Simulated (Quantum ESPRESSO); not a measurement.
# Sensitivity of a calculation on the (101) slab of AlCo (cut from a parent of space group no. 221; 6 atoms in the cell) to its settings

```
CELL_PARAMETERS angstrom
      2.76950     0.00000     0.00000
      0.00000     3.91666     0.00000
      0.00000     0.00000    15.98720
ATOMIC_POSITIONS crystal
  Al 0.00000 0.56818 0.37530
  Al 0.00000 0.06818 0.50000
  Al 0.00000 0.56818 0.62470
  Co 0.50000 0.06818 0.37530
  Co 0.50000 0.56818 0.50000
  Co 0.50000 0.06818 0.62470
```

Base run A: PBE, PSlibrary PAW (PBE) pseudopotentials (Quantum ESPRESSO), self-consistent single point.

Its settings: ecutwfc = 50 Ry; ecutrho = 300 Ry; occupations = smearing; smearing = methfessel-paxton; degauss = 0.019992 Ry; mixing_mode = local-TF; potentials = {Al: Al.pbe-n-kjpaw_psl.1.0.0.UPF, Co: Co.pbe-n-kjpaw_psl.1.0.0.UPF}; K_POINTS = automatic 7 5 1 0 0 0; tefield = true; dipfield = true; edir = 3; emaxpos = 0.97; eopreg = 0.05; eamp = 0; conv_thr = 1e-10 Ry; mixing_beta = 0.3.

The starting cell comes from a database of computed structures (which also holds hypothetical and non-ambient phases and stackings), without a prior relaxation at this level. The slab is cut from that crystal, and its faces are unrelaxed. Its lattice was rescaled in the plane by a random factor within 2.5 % of one. Spin polarisation is off.

ΔF is the free energy per atom less that of run A. A dash stands where there is no value to compare (another energy zero or no entropy term, no result, no spin, no clean gap, or a mesh too coarse for one). Absolute energies have different zeros for different potentials, functionals, Hubbard and dispersion terms and are not compared across them.

Run A gave: largest force (eV/Å) 0.956.

Runs:
- B: lattice scaled in the plane by 0.97
- C: ecutwfc: 50 Ry → 35 Ry; ecutrho: 300 Ry → 210 Ry
- D: vacuum of 6 angstrom (first run: 12 Å)
- E: nosym: default → true
- F: vdw_corr: default → grimme-d3; dftd3_version: default → 4; dftd3_threebody: default → true [PBE-D3(BJ) with three-body term]
- G: diago_david_ndim: default → 3
- H: mixing_beta: 0.3 → 0.5

Task: What does run C change against A?

Result: The free energy goes up by 27.1 meV/atom and the largest force moves little (0.956 to 0.963 eV/Å).

Task: What does run B change against A?

Result: The free energy rises by 65.6 meV/atom and the largest force goes from 0.956 to 1.298 eV/Å.

Task: What does run F change against A?

Result: The largest force goes from 0.956 to 0.843 eV/Å.

```json
[
 {"run": "A", "ΔF (meV/atom)": "0.00", "largest force (eV/Å)": "0.956"},
 {"run": "B", "ΔF (meV/atom)": "65.6", "largest force (eV/Å)": "1.298"},
 {"run": "C", "ΔF (meV/atom)": "27.1", "largest force (eV/Å)": "0.963"},
 {"run": "D", "ΔF (meV/atom)": "-0.44", "largest force (eV/Å)": "0.946"},
 {"run": "E", "ΔF (meV/atom)": "0.00", "largest force (eV/Å)": "0.956"},
 {"run": "F", "ΔF (meV/atom)": "–", "largest force (eV/Å)": "0.843"},
 {"run": "G", "ΔF (meV/atom)": "0.00", "largest force (eV/Å)": "0.956"},
 {"run": "H", "ΔF (meV/atom)": "0.00", "largest force (eV/Å)": "0.956"}
]
```
